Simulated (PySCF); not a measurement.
## Exercise with solution: chemical shift, span and skew from a shielding tensor

C3H4O2, SMILES O=C/C=C\O. Atoms are numbered in the order given.

```xyz
9

O     -0.8888    -1.2670     0.0000
C      0.3442    -1.2368     0.0000
C      1.1070    -0.0093     0.0000
C      0.4309     1.1791     0.0000
O     -0.8766     1.2838     0.0000
H      0.9086    -2.1964     0.0000
H      2.1974    -0.0275     0.0000
H      0.9520     2.1457     0.0000
H     -1.2276     0.3459     0.0000
```

Coordinates come from a ωB97X-D3(BJ)/def2-SVP optimisation. Other conformers were not sampled.

GIAO shieldings from B3LYP/pcSseg-1 in PySCF, non-relativistic, no solvent. The symmetric part of the tensor of C2 has the principal values -111.7, -36.6, 91.3 ppm. The same nucleus in TMS has σ = 181.3 ppm at this level (PySCF, at its B3LYP-D3(BJ)/def2-TZVP geometry).

Problem. Work out the isotropic shielding, the ¹³C shift against TMS, the span and the skew.

Solution. 
σ(iso) = (σ11 + σ22 + σ33)/3 = -19.0 ppm. δ = σ(ref) − σ(iso) = 181.3 − (-19.0) = 200.3 ppm.
Span Ω = σ33 − σ11 = 203.0 ppm. Skew κ = 3(σ(iso) − σ22)/Ω = 0.26. Tumbling in solution averages the tensor to δ; in a static solid the shielding alone would spread this spin-1/2 line over Ω.
